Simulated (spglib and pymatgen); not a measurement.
Simulated powder pattern, Fe Kα, λ = 1.93735 Å (kinematic, ideal powder, no thermal factors, no anomalous dispersion; the 14 strongest lines at most, above 1 %, up to 2θ = 90°):

| 2θ (°) | I/Imax (%) |
|---|---|
| 20.65 | 12 |
| 33.35 | 11 |
| 39.37 | 73 |
| 39.55 | 100 |
| 47.88 | 82 |
| 52.67 | 4.0 |
| 54.67 | 34 |
| 58.94 | 20 |
| 63.66 | 37 |
| 70.05 | 27 |
| 75.12 | 18 |
| 79.25 | 17 |
| 83.44 | 9.0 |
| 83.55 | 25 |

Question: Which structure gives this pattern?
(A) Ba(SbPd)2, P4/nmm, origin choice 1 (No. 129), a = b = 4.7740 Å, c = 10.8071 Å, α = β = γ = 90.00°
(B) Cs2Sb2Pd, Cmcm (No. 63), a = 7.6938 Å, b = 15.2553 Å, c = 6.8399 Å, α = β = γ = 90.00°
(C) BaSb2Pd, Cmcm (No. 63), a = 4.9247 Å, b = 18.5287 Å, c = 5.0112 Å, α = β = γ = 90.00°
(D) SmSbPd, P6₃/mmc (No. 194), a = b = 4.5971 Å, c = 7.8488 Å, α = β = 90.00°, γ = 120.00°

Answer: A, Ba(SbPd)2, P4/nmm, origin choice 1 (No. 129), a = b = 4.7740 Å, c = 10.8071 Å, α = β = γ = 90.00°

Other candidates: BaSb2Pd, DFT-relaxed, Materials Project mp-9768; SmSbPd, DFT-relaxed, Materials Project mp-1019103; Cs2Sb2Pd, DFT-relaxed, Materials Project mp-1078965.

Coordinates from mp-1079967 of the Materials Project (computed, not measured). (spglib and pymatgen; tolerance 0.01 Å.)
